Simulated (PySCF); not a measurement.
H₅Ge₂, charge +1, singlet, at a GFN2-xTB geometry (a state made from the parent by changing its charge). Base run: DF-SVWN5/6-311G** run with PySCF.

Input for PySCF:
```python
from pyscf import gto, scf, dft

mol = gto.M(
    atom='''
Ge    1.24463285   -0.12980728   -0.00201690
Ge   -1.23444793    0.12942638    0.00169825
H     2.34256158    0.96359079   -0.01080848
H     2.08440737   -1.43210262    0.00521432
H    -1.63031746   -0.33029321    1.37649216
H    -1.43987624    1.59605972   -0.25714182
H    -1.68269295   -0.78506612   -1.10355934
''',
    basis='6-311g**',
    charge=1,
    verbose=4,
)

mf = dft.RKS(mol)
mf.xc = 'lda,vwn'
mf = mf.density_fit(auxbasis='def2-universal-jkfit')
mf.kernel()
```

The base run was repeated with changes; each row names its change, and settings that it needs were set with it.

| change | basis functions | E (Eh) | HOMO (eV) | HOMO-LUMO gap (eV) | core-seconds (rough) |
|---|---|---|---|---|---|
| base | 118 | -4150.27541 | -13.47 | 3.20 | 9 |
| basis = STO-3G | 41 | -4102.09417 | -9.81 | 1.19 | 3 |
| basis = pcseg-0 | 54 | -4145.23872 | -13.93 | 3.32 | 3 |
| basis = 6-31G | 64 | -4149.59493 | -13.49 | 3.26 | 6 |
| basis = def2-SV(P) | 74 | -4149.80009 | -13.52 | 3.22 | 5 |
| basis = def2-SVP | 89 | -4149.80746 | -13.49 | 3.20 | 5 |
| basis = 6-31G** | 89 | -4149.76868 | -13.44 | 3.19 | 6 |
| basis = def2-SVPD | 116 | -4149.81093 | -13.46 | 3.20 | 7 |
| basis = aug-cc-pVDZ | 117 | -4150.27044 | -13.45 | 3.19 | 9 |
| basis = def2-TZVP | [?] | [?] | -13.47 | 3.20 | 9 |
| basis = pc-2 | 156 | [?] | -13.46 | 3.19 | 10 |
| basis = pcseg-2 | 156 | [?] | -13.46 | 3.19 | 20 |
| basis = def2-TZVPP | [?] | [?] | -13.47 | 3.19 | 10 |

Question: Complete the blanks.

Answer: 
- basis = def2-TZVP, basis functions: 126
- basis = def2-TZVP, E (Eh): -4150.33863
- basis = pc-2, E (Eh): -4150.46290
- basis = pcseg-2, E (Eh): -4150.45369
- basis = def2-TZVPP, basis functions: 166
- basis = def2-TZVPP, E (Eh): -4150.34030

Totals compare only among sets that treat the same electrons; sets with core potentials leave the core out.
